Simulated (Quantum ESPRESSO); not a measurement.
```
CELL_PARAMETERS angstrom
      2.91873     0.00000     0.00000
      0.00000     2.91873     0.00000
      0.00000     0.00000     2.91873
ATOMIC_POSITIONS crystal
  Al 0.50000 0.50000 0.51713
  Fe 0.00000 0.00000 0.00000
```

Method: LDA (PZ), PSlibrary PAW (LDA) pseudopotentials (plane waves; Quantum ESPRESSO 7.5).

The set-up and first iterations of a Quantum ESPRESSO log for FeAl (P4mm, 2 atoms in the cell):

```
     Message from routine iosys:
     BEWARE:  force calculation with tetrahedra (not recommanded)
     Message from routine iosys:
     BEWARE: stress calculation with tetrahedra (not recommanded)
     file Al.pz-n-kjpaw_psl.1.0.0.UPF: wavefunction(s)  3S 3P renormalized
     file Fe.pz-n-kjpaw_psl.1.0.0.UPF: wavefunction(s)  4S 4P 3D renormalized
     Message from routine setup:
     using ibrav=0 with symmetry is DISCOURAGED, use correct ibrav instead
     [opt_tetra]  Optimized tetrahedron method is used.
     G-vector sticks info
     --------------------
     sticks:   dense  smooth     PW     G-vecs:    dense   smooth      PW
     Sum         793     529    161                17071     9171    1551

     bravais-lattice index     =            0
     lattice parameter (alat)  =       5.5156  a.u.
     unit-cell volume          =     167.7947 (a.u.)^3
     number of atoms/cell      =            2
   [... lines left out ...]
     Using radial grid of 1135 points,  6 beta functions with:
     Q(r) pseudized with 0 coefficients

     ./Fe.pz-n-kjpaw_psl.1.0.0.UPF
     Pseudo is Projector augmented-wave + core cor, Zval =  8.0
     Shape of augmentation charge: PSQ
     Using radial grid of 1191 points,  6 beta functions with:
     Q(r) pseudized with 0 coefficients

     atomic species   valence    mass     pseudopotential
     Al                3.00    26.98150     Al( 1.00)
     Fe                8.00    55.84500     Fe( 1.00)

      8 Sym. Ops. (no inversion) found

   Cartesian axes

     site n.     atom                  positions (alat units)
         1        Al     tau(   1) = (   0.5000000   0.5000000   0.5171310  )
         2        Fe     tau(   2) = (   0.0000000   0.0000000   0.0000000  )

     number of k points=    18 (tetrahedron method)
                       cart. coord. in units 2pi/alat
        k(    1) = (   0.0000000   0.0000000   0.0000000), wk =   0.0160000
        k(    2) = (   0.0000000   0.0000000   0.2000000), wk =   0.0320000
        k(    3) = (   0.0000000   0.0000000   0.4000000), wk =   0.0320000
   [... 15 lines left out ...]

     Dense  grid:    17071 G-vectors     FFT dimensions: (  32,  32,  32)

     Smooth grid:     9171 G-vectors     FFT dimensions: (  27,  27,  27)

     Initial potential from superposition of free atoms

     starting charge      10.9975, renormalised to      11.0000
     Self-consistent Calculation

     iteration #  1     ecut=    55.00 Ry     beta= 0.40

     Threshold (ethr) on eigenvalues was too large:
     Diagonalizing with lowered threshold

     total energy              =    -174.90441638 Ry
     estimated scf accuracy    <       0.05443348 Ry

     iteration #  2     ecut=    55.00 Ry     beta= 0.40

     total energy              =    -174.90318094 Ry
     estimated scf accuracy    <       0.10265953 Ry

     iteration #  3     ecut=    55.00 Ry     beta= 0.40

     total energy              =    -174.91480885 Ry
     estimated scf accuracy    <       0.00687666 Ry
```

**Question.** How does the run end?

**Answer.** The run ended unconverged after 100 iterations. It gives no final result for the task that was set. The log goes on:

```
   [... 95 blocks of this kind left out ...]

     iteration # 99     ecut=    55.00 Ry     beta= 0.40

     total energy              =    -174.91585910 Ry
     estimated scf accuracy    <       0.00012087 Ry

     iteration #100     ecut=    55.00 Ry     beta= 0.40

     total energy              =    -174.91586004 Ry
     estimated scf accuracy    <       0.00011950 Ry
     End of self-consistent calculation

     convergence NOT achieved after 100 iterations: stopping

   JOB DONE.
```

The starting cell has typed, rounded lattice constants, without a prior relaxation at this level. Its lattice was rescaled by up to half a per cent. One atom was moved a little off its site on purpose.

The run was DFT, LDA (PZ), plane waves, PSlibrary PAW (LDA) pseudopotentials. Main settings of its input:

ecutwfc: 55 Ry
ecutrho: 330 Ry
occupations: tetrahedra_opt
potentials: {Al: Al.pz-n-kjpaw_psl.1.0.0.UPF, Fe: Fe.pz-n-kjpaw_psl.1.0.0.UPF}
K_POINTS: automatic 5 5 5 0 0 0
conv_thr: 1e-10 Ry
mixing_beta: 0.4
